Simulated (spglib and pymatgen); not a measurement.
The cell below is in an arbitrary setting: basis, origin, orientation and order of atoms are not standard.

```xyz
24
Lattice="2.0497 -8.8986 9.2220 -0.2400 -6.4782 -2.3436 4.6922 -10.1839 7.3944" Properties=species:S:1:pos:R:3 pbc="T T T"
B      4.4218   -10.8999     8.1205
B      5.1344   -14.1022    11.4030
B      1.0546    -7.3576     0.7604
B      2.9754   -13.6840     7.9871
B      1.9387   -12.0604     5.3462
B      2.7821   -10.4534     5.4355
B      1.1668   -10.4681     3.1102
B      4.8027   -16.6877    12.7417
B      2.2704    -9.4749     4.0075
B      4.0977   -12.4786     8.7622
B      4.8348   -19.0968     7.9299
B      1.9983   -13.5439     6.4757
B      4.2911   -15.7092    11.3137
B      2.6513   -15.2628     8.6288
B      3.9688    -9.9064     6.7668
B      5.6663   -22.1727    11.2954
Cr     3.3740   -15.3797     6.4798
Cr     3.4591   -17.2610     7.9258
Cr     1.8773    -5.7348     4.0850
Cr     5.1958   -20.4278    12.6643
Gd     6.5225   -21.4153    15.2771
Gd     0.5506    -4.7473     1.4721
Gd     4.7785   -18.2616    10.5374
Gd     2.2946    -7.9010     6.2118
```

Reduce this cell to its standard setting and name the space group.

Orthorhombic, point group mmm, Pearson symbol oP24; the primitive cell holds 24 atoms. Sites, in one of the equivalent choices of origin:

Space group Pbam (No. 55); a = 5.9617 Å, b = 11.5278 Å, c = 3.4605 Å, α = 90.00°, β = 90.00°, γ = 90.00°

```json
[
 {"atom": "Gd", "site": "4g", "symmetry": "..m", "x": "0.1248", "y": "0.1510", "z": "0.0000"},
 {"atom": "Cr", "site": "4g", "symmetry": "..m", "x": "0.1235", "y": "0.4192", "z": "0.0000"},
 {"atom": "B", "site": "4h", "symmetry": "..m", "x": "0.2801", "y": "0.3167", "z": "0.5000"},
 {"atom": "B", "site": "4h", "symmetry": "..m", "x": "0.3608", "y": "0.4676", "z": "0.5000"},
 {"atom": "B", "site": "4h", "symmetry": "..m", "x": "0.3868", "y": "0.0466", "z": "0.5000"},
 {"atom": "B", "site": "4h", "symmetry": "..m", "x": "0.4756", "y": "0.1903", "z": "0.5000"}
]
```

The structure is the DFT-relaxed one (GGA, GGA+U or r2SCAN) of Materials Project entry mp-1190957. Analysis: spglib and pymatgen, 0.01 Å.
